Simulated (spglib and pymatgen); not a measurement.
## LiInRh in P6₃/mmc

Space group P6₃/mmc (No. 194); a = b = 4.3417 Å, c = 5.7032 Å, α = β = 90.00°, γ = 120.00°

| atom | site | symmetry | x | y | z |
|---|---|---|---|---|---|
| Li | 2d | -6m2 | 0.6667 | 0.3333 | 0.2500 |
| In | 2c | -6m2 | 0.3333 | 0.6667 | 0.2500 |
| Rh | 2a | -3m. | 0.0000 | 0.0000 | 0.0000 |

List all atoms of the conventional cell.

6 atoms, in fractional coordinates:

```
atom       x       y       z
----  ------  ------  ------
Li    0.3333  0.6667  0.7500
Li    0.6667  0.3333  0.2500
In    0.3333  0.6667  0.2500
In    0.6667  0.3333  0.7500
Rh    0.0000  0.0000  0.0000
Rh    0.0000  0.0000  0.5000
```

Structure: Materials Project mp-1207156, relaxed with DFT. By spglib and pymatgen, symprec 0.01 Å.
